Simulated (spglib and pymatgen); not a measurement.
Simulated powder pattern, Fe Kα, λ = 1.93735 Å (kinematic, ideal powder, no thermal factors, no anomalous dispersion; the 14 strongest lines at most, above 1 %, up to 2θ = 90°):

| 2θ (°) | I/Imax (%) |
|---|---|
| 32.04 | 58 |
| 32.79 | 38 |
| 33.26 | 12 |
| 41.15 | 63 |
| 41.54 | 100 |
| 42.14 | 15 |
| 47.86 | 26 |
| 49.53 | 38 |
| 51.08 | 28 |
| 60.68 | 15 |
| 67.46 | 12 |
| 71.34 | 17 |
| 83.70 | 14 |
| 87.33 | 14 |

Problem. Which structure gives this pattern?
(A) EuAlAu, Pnma (No. 62), a = 7.5346 Å, b = 4.6246 Å, c = 7.7114 Å, α = β = γ = 90.00°
(B) Eu(AlZn)2, I4/mmm (No. 139), a = b = 4.1941 Å, c = 11.0963 Å, α = β = γ = 90.00°
(C) EuSbAu, P6₃/mmc (No. 194), a = b = 4.6955 Å, c = 8.4890 Å, α = β = 90.00°, γ = 120.00°
(D) Eu(AlAu)2, P4/nmm, origin choice 1 (No. 129), a = b = 4.4321 Å, c = 10.4805 Å, α = β = γ = 90.00°

Solution. A, EuAlAu, Pnma (No. 62), a = 7.5346 Å, b = 4.6246 Å, c = 7.7114 Å, α = β = γ = 90.00°

Other candidates: EuSbAu, DFT-relaxed, Materials Project mp-22475; Eu(AlZn)2, DFT-relaxed, Materials Project mp-1225559; Eu(AlAu)2, DFT-relaxed, Materials Project mp-13485.

The structure is the DFT-relaxed one (GGA, GGA+U or r2SCAN) of Materials Project entry mp-1103193. Worked out with spglib and pymatgen to 0.01 Å.
